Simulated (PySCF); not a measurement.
Gas-phase reaction: 4 I₂ + 2 SiH₃ ⇌ 2 SiI₄ + 3 H₂

Energies from PySCF (xtb for GFN2), thermal terms from the rigid-rotor harmonic-oscillator model, ideal gas at 1 bar. † marks an energy on the PBE0/def2-TZVP geometry and frequencies; other levels use their own. MP2 freezes the core. Open shells (unrestricted): SiH₃ (multiplicity 2); the rest are closed-shell singlets. GFN2 has no spin-polarisation term. B3LYP is the form with VWN-RPA correlation. I: scalar-relativistic def2 core potential, no spin-orbit coupling. MP2 isn't extrapolated to the basis-set limit.

```json
[
 {"level": "B3LYP/def2-TZVP†", "ΔH°(298 K), kJ": "-775"},
 {"level": "GFN2-xTB", "ΔH°(298 K), kJ": "-562"},
 {"level": "M06-2X/def2-TZVP†", "ΔH°(298 K), kJ": "-901"},
 {"level": "MP2/def2-SVP†", "ΔH°(298 K), kJ": "___"},
 {"level": "PBE0/def2-QZVP†", "ΔH°(298 K), kJ": "___"},
 {"level": "PBE0/def2-SVP†", "ΔH°(298 K), kJ": "-847"},
 {"level": "PBE0/def2-TZVP", "ΔH°(298 K), kJ": "-863"},
 {"level": "r2SCAN/def2-TZVP†", "ΔH°(298 K), kJ": "___"},
 {"level": "LDA/def2-TZVP†", "ΔH°(298 K), kJ": "___"},
 {"level": "ωB97M-V/def2-TZVP†", "ΔH°(298 K), kJ": "-911"},
 {"level": "ωB97X-V/def2-TZVP†", "ΔH°(298 K), kJ": "-896"}
]
```

Question: Complete the blanks.

Answer: 
- MP2/def2-SVP†, ΔH°(298 K), kJ: -911
- PBE0/def2-QZVP†, ΔH°(298 K), kJ: -849
- r2SCAN/def2-TZVP†, ΔH°(298 K), kJ: -892
- LDA/def2-TZVP†, ΔH°(298 K), kJ: -938
